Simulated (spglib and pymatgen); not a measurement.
## RbCu4Se3: a form to analyse

RbCu4Se3: tetragonal, a = 4.0091 Å, b = 4.0091 Å, c = 10.0242 Å, α = 90.00°, β = 90.00°, γ = 90.00°.

Question: Compute d for (3 -1 -1) and (1 2 -1) and their interplanar angle.

Answer: d(3 -1 -1) = 1.258 Å, d(1 2 -1) = 1.765 Å, angle between normals 80.8°; both lie in the zone [327].

Question: Give the spacings of the planes (2 -1 2) and (312) and the angle between them.

Answer: d(2 -1 2) = 1.688 Å, d(312) = 1.229 Å, angle between normals 43.3°; both lie in the zone [-4 2 5].

Question: Compute d for (230) and (-1 3 0) and their interplanar angle.

Answer: d(230) = 1.112 Å, d(-1 3 0) = 1.268 Å, angle between normals 52.1°; both lie in the zone [001].

Structure: Materials Project mp-1078762, relaxed with DFT. By spglib and pymatgen, symprec 0.01 Å.
